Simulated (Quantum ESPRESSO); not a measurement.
Field gradients of Cs$_{2}$LiSbBr$_{6}$ from a PBE PAW density (pw.x of a modified build of Quantum ESPRESSO, JTH datasets) with the all-electron reconstruction of Petrilli and co-workers, 20 Ha, k-mesh 4×4×4 through Γ:

```xyz
10
Lattice="0.0000 5.5731 5.7420 5.5731 0.0000 5.7420 5.5731 5.5731 0.0000" Properties=species:S:1:pos:R:3 pbc="T T T"
Cs     8.3596     8.3596     8.6130
Cs     2.7865     2.7865     2.8710
Li     5.5731     5.5731     5.7420
Sb     0.0000     0.0000     0.0000
Br     2.8227     5.5731     5.7420
Br     8.3235     5.5731     5.7420
Br     5.5731     2.8227     5.7420
Br     5.5731     8.3235     5.7420
Br     5.5731     5.5731     2.8347
Br     5.5731     5.5731     8.6493
```
The cell was made here from a computed Materials Project entry: strained by +2 % along the cube axis and by -1 % across it, atoms relaxed (PBE without dispersion, pw.x of Quantum ESPRESSO, symmetry kept). The parent is Cs2LiSbBr6 in Fm-3m; whether this form has been observed was not checked. Stability against distortions was not tested.

Vzz is the sum of three terms, each taken along its main axis: the smooth valence density, the ions (nucleus and frozen core) with the augmentation charges of all other spheres, and the all-electron minus smooth density in the atom's own sphere. The split hangs on the datasets.  Cores are frozen. Against all-electron runs on small test molecules, this scheme's |Vzz| missed by −5 % on Br. Sb had no test against all-electron runs. Spin–orbit coupling is left out, a limit on Sb.

```csv
site,smooth valence density,ions and other spheres,own sphere,Vzz (a.u.)
Sb (atom 4),0.002,-0.003,?,?
"Br1 (atoms 5, 6, 7, 8)",-0.023,0.093,?,?
"Br2 (atoms 9, 10)",-0.017,0.086,?,?
```

Question: Fill in the missing entries.

Answer: 
- Sb (atom 4), own sphere: -0.054
- Sb (atom 4), Vzz (a.u.): -0.055
- Br1 (atoms 5, 6, 7, 8), own sphere: 2.672
- Br1 (atoms 5, 6, 7, 8), Vzz (a.u.): 2.743
- Br2 (atoms 9, 10), own sphere: 2.616
- Br2 (atoms 9, 10), Vzz (a.u.): 2.686
